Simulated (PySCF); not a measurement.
Gas-phase reaction: 3 BrCl + BCl₃ = BBr₃ + 3 Cl₂

Computed with PySCF and rigid-rotor harmonic-oscillator thermochemistry at 1 bar. † marks an energy on the PBE0/def2-TZVP geometry and frequencies; other levels use their own. MP2 freezes the core. 6-31G* has spherical d functions here. All species are closed-shell singlets. Br: all electrons, no relativistic terms. MP2 isn't extrapolated to the basis-set limit.

MP2/def2-TZVPP† gives ΔH°(298 K) = 145 kJ.

Question: What do HF/6-31G*, LDA/def2-TZVP†, PBE/def2-TZVP† give?

Answer: HF/6-31G*: 199 kJ; LDA/def2-TZVP†: 144 kJ; PBE/def2-TZVP†: 150 kJ. For scale, ΔH°(298 K) is 145 kJ at this level, 156 kJ at ωB97M-V/def2-TZVP†, and runs from 116 to 199 kJ over the 20 levels computed.
